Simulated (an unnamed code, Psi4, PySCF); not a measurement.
ClO3Re, singlet, at a GFN2-xTB geometry (such geometries of metal compounds can be far from the true shape) (core potentials on Re). Base run: CAMB3LYP/def2-SVP in PySCF.

PySCF was given this input:
```python
from pyscf import gto, scf, dft

mol = gto.Mole()
mol.atom = '''
    Re    0.168127   -0.013475   -0.119101
    O     1.159726    1.265713    0.262769
    O     0.904925   -1.467002    0.212262
    O    -0.329928    0.062255   -1.703911
    Cl   -1.558074    0.124877    1.103743
'''
mol.basis = 'def2-svp'
mol.ecp = {'Re': 'def2-svp'}
mol.charge = 0
mol.spin = 0
mol.verbose = 4
mol.build()

mf = dft.RKS(mol)
mf.xc = 'camb3lyp'
mf.kernel()
```

The same geometry, method and basis name were run in the unnamed code and Psi4 and PySCF, at each program's defaults and at the settings that a row names. The base is PySCF at its defaults. Differences at the defaults can come from grids, fitting, cores and function types together.

```tsv
code and settings	ΔE vs base (mEh)	basis functions	E (Eh)	SCF cycles	dipole (D)
PySCF, defaults (exact integrals, its default grid, spherical functions)	0.000	92	-763.83600	12	1.81
Psi4, defaults (density fitting with its default set, its default grid, spherical functions)	0.026	92	-763.83597	11	1.81
unnamed code, defaults (factorised integrals, its default grid, spherical functions)	0.001	92	-763.83600	-	-
PySCF, density fitting with def2-universal-jkfit	0.011	92	-763.83599	12	1.81
PySCF, fine grid	-0.002	92	-763.83600	12	1.81
Psi4, exact integrals, spherical functions, fine grid	0.005	92	-763.83599	15	1.81
unnamed code, high accuracy	-0.001	92	-763.83600	-	-
```
